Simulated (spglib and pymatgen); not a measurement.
**BaIn9Ir2 structure problem**

This cell was written in a non-standard basis with a shifted origin.

```cif
data_BaIn9Ir2
_chemical_formula_sum 'Ba1 In9 Ir2'
_space_group_name_H-M_alt 'P 1'
_space_group_IT_number 1
_cell_length_a 8.93233
_cell_length_b 9.92595
_cell_length_c 8.93233
_cell_angle_alpha 116.740
_cell_angle_beta 60.000
_cell_angle_gamma 154.145
loop_
_space_group_symop_operation_xyz
  'x, y, z'
loop_
_atom_site_label
_atom_site_type_symbol
_atom_site_fract_x
_atom_site_fract_y
_atom_site_fract_z
_atom_site_occupancy
Ba1 Ba 0.90115 0.39868 0.55260 1
In1 In 0.40115 0.39868 0.55260 1
In2 In 0.19383 0.89868 0.34528 1
In3 In 0.81579 0.89868 0.34528 1
In4 In 0.60847 0.89868 0.13796 1
In5 In 0.90115 0.39868 0.05260 1
In6 In 0.19383 0.89868 0.96724 1
In7 In 0.98651 0.89868 0.75992 1
In8 In 0.40115 0.39868 0.05260 1
In9 In 0.60847 0.89868 0.75992 1
Ir1 Ir 0.23449 0.39868 0.88594 1
Ir2 Ir 0.56782 0.39868 0.21927 1
```

### Question
Find the space group, the conventional cell and the occupied Wyckoff positions.

### Answer
Hexagonal, point group 6/mmm, Pearson symbol hP12; the primitive cell holds 12 atoms. Sites, in one of the equivalent choices of origin:

Space group P6/mmm (No. 191); a = b = 8.932 Å, c = 4.329 Å, α = β = 90.00°, γ = 120.00°

```json
[
 {"atom": "Ba", "site": "1a", "symmetry": "6/mmm", "x": "0.0000", "y": "0.0000", "z": "0.0000"},
 {"atom": "In", "site": "6m", "symmetry": "mm2", "x": "0.2073", "y": "0.4146", "z": "0.5000"},
 {"atom": "In", "site": "3f", "symmetry": "mmm", "x": "0.0000", "y": "0.5000", "z": "0.0000"},
 {"atom": "Ir", "site": "2c", "symmetry": "-6m2", "x": "0.3333", "y": "0.6667", "z": "0.0000"}
]
```

Structure: Materials Project mp-1095357, relaxed with DFT. Worked out with spglib and pymatgen to 0.01 Å.
